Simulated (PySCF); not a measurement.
Orbital gap (eV) of eight silicon and germanium compounds: PBE beside HF, computed with PySCF for isolated molecules in the bases named; differences from unrounded values. The eight are the first of their class met in an unordered collection, after screening for sound electronic states; none was chosen by its value. Each molecule has one DFT geometry for both levels.

```tsv
molecule	basis	HF	PBE	difference
CH10O2Si3, SMILES O[Si@H](C)[Si@@H]([SiH3])O	def2-TZVP	12.09	4.21	-7.88
C₂H₇NSi₂, SMILES N[Si@@H]1C=C[SiH2]1	def2-TZVP	12.61	4.08	-8.53
C₄H₁₁NSi, SMILES C/C(=C/[SiH3])CN	def2-TZVP	12.60	4.56	-8.04
C₃H₆FNSi, SMILES F[C@@H]1CN=C1[SiH3]	def2-TZVP	13.91	3.83	-10.08
Se(Cl)(GeH3) (ClGeH3Se), SMILES Cl[Se][GeH3]	def2-TZVPD	10.38	2.23	-8.15
C₂H₉NSi₃, SMILES [SiH3]C1=N[SiH2][SiH2]C1	def2-TZVP	12.07	3.21	-8.86
Ge(H)2(Me)(vinyl) (C3H8Ge), SMILES [GeH2]([CH3])[CH]=C	def2-TZVP	13.70	5.42	-8.29
C₃H₆O₂Si, SMILES C[C@H]1O[SiH2]C1=O	def2-TZVP	12.52	2.86	-9.66
```

PBE lies below HF in 8 and above it in 0 of the eight; the mean signed difference is -8.69 and the largest -10.08 eV.
